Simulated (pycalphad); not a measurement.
An equivalent pycalphad script:

```python
from pycalphad import Database, equilibrium, calculate, variables as v
import numpy as np
db = Database('COST507.tdb')
comps = ['ZN', 'CU', 'VA']
phases = ['BCC_B2', 'CUZN_GAMMA', 'FCC_A1', 'HCP_A3', 'HCP_ZN', 'LIQUID']
eq = equilibrium(db, comps, phases, {v.X('CU'): 0.903, v.T: np.arange(1450, 349, -40), v.P: 101325, v.N: 1}, output=['HM', 'SM'])
```

CALPHAD calculation (pycalphad, COST 507 light-alloy database (1999)), 1 atm. No gas phase is included, though pure Zn would boil below 1177 °C. These are 1990s assessments: newer ones move some temperatures and phases. Phase fractions are per mole of atoms. Diffusion is slow at the low end, where real alloys seldom reach equilibrium.

Results at three of the temperatures:

```
T = 570.00 K, P = 101325 Pa, N = 1 mol of atoms
G = -25966 J/mol, H = 4260 J/mol, S = 53.03 J/(mol K)  (SER reference)
chemical potentials (J/mol): Zn -63268, Cu -21959
phase             fraction      x(Zn)      x(Cu)
FCC_A1              1.0000     0.0970     0.9030
```

```
T = 450.00 K, P = 101325 Pa, N = 1 mol of atoms
G = -19963 J/mol, H = 1101 J/mol, S = 46.81 J/(mol K)  (SER reference)
chemical potentials (J/mol): Zn -54691, Cu -16233
phase             fraction      x(Zn)      x(Cu)
FCC_A1              1.0000     0.0970     0.9030
```

```
T = 410.00 K, P = 101325 Pa, N = 1 mol of atoms
G = -18138 J/mol, H = 70 J/mol, S = 44.41 J/(mol K)  (SER reference)
chemical potentials (J/mol): Zn -52014, Cu -14499
phase             fraction      x(Zn)      x(Cu)
FCC_A1              1.0000     0.0970     0.9030
```

Changes of the phase set, refined by bisection:

| T (°C) | phases above | phases below |
|---|---|---|
| 1047.6 | liquid | fcc + liquid |
| 1034.9 | fcc + liquid | fcc |

FCC_A1 is fcc. In Cu-Zn the hcp model also describes the ε phase near CuZn₄.
